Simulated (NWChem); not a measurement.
Species: C2H2N3, doublet; SMILES C1=NC=N[N]1

```xyz
7

C      0.3105    -1.0395     0.0000
N      1.1910    -0.0478     0.0000
C      0.3929     1.0118     0.0000
N     -0.9792     0.6754     0.0000
N     -1.0305    -0.5933     0.0000
H      0.5618    -2.1018     0.0000
H      0.7292     2.0503     0.0000
```
Atoms are numbered in this order, from 1.

Computed with NWChem. Pople sets run with spherical d functions. Spin-unrestricted. In the optimisation the excess spin sits in a" (Cs, its own frame). Structure relaxed at the PBE0/def2-SVP, spin-unrestricted level. No stability test was run on the SCF state. Vzz is the largest principal value of the second derivative of the potential at the nucleus (NWChem prints the opposite sign); η is the asymmetry. Non-relativistic.

```json
[
 {"level": "CAM-B3LYP/6-31G*", "Vzz N2 (a.u.)": "-0.822", "η N2": "0.19", "Vzz N5 (a.u.)": "-1.060", "η N5": "0.23"},
 {"level": "CAM-B3LYP/def2-SVP", "Vzz N2 (a.u.)": "-0.870", "η N2": "0.21", "Vzz N5 (a.u.)": "-1.122", "η N5": "0.25"},
 {"level": "PBE0/6-31G*", "Vzz N2 (a.u.)": "(withheld)", "η N2": "0.16", "Vzz N5 (a.u.)": "(withheld)", "η N5": "0.22"},
 {"level": "PBE0/cc-pVTZ", "Vzz N2 (a.u.)": "-0.865", "η N2": "0.29", "Vzz N5 (a.u.)": "-1.117", "η N5": "0.29"}
]
```

Problem. Some entries are withheld; supply them.

Solution. 
- PBE0/6-31G*, Vzz N2 (a.u.): -0.794
- PBE0/6-31G*, Vzz N5 (a.u.): -1.029
